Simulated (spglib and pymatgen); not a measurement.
Space group Pm-3m (No. 221); a = 6.3620 Å, b = 6.3620 Å, c = 6.3620 Å, α = 90.00°, β = 90.00°, γ = 90.00°

```tsv
atom	site	symmetry	x	y	z
Ho	3c	4/mm.m	0.0000	0.5000	0.5000
Ga	1b	m-3m	0.5000	0.5000	0.5000
Ga	8g	.3m	0.2097	0.2097	0.2097
Ru	3d	4/mm.m	0.0000	0.0000	0.5000
```

Question: Which reflections appear in the electron diffraction pattern down [001]?

Answer: one of each Friedel pair, out to 0.50 1/Å (kinematic intensities, thin crystal, no double diffraction; above 0.5 % of the strongest):

```
hkl     g (1/Å)  d (Å)  I (%)
------  -------  -----  -----
110       0.222  4.499    2.8
1 -1 0    0.222  4.499    2.8
200       0.314  3.181    8.6
020       0.314  3.181    8.6
210       0.351  2.845    4.9
2 -1 0    0.351  2.845    4.9
120       0.351  2.845    4.9
1 -2 0    0.351  2.845    4.9
220       0.445  2.249    100
2 -2 0    0.445  2.249    100
300       0.472  2.121     15
030       0.472  2.121     15
310       0.497  2.012    3.9
3 -1 0    0.497  2.012    3.9
130       0.497  2.012    3.9
1 -3 0    0.497  2.012    3.9
```

Coordinates from mp-1104547 of the Materials Project (computed, not measured). By spglib and pymatgen, symprec 0.01 Å.
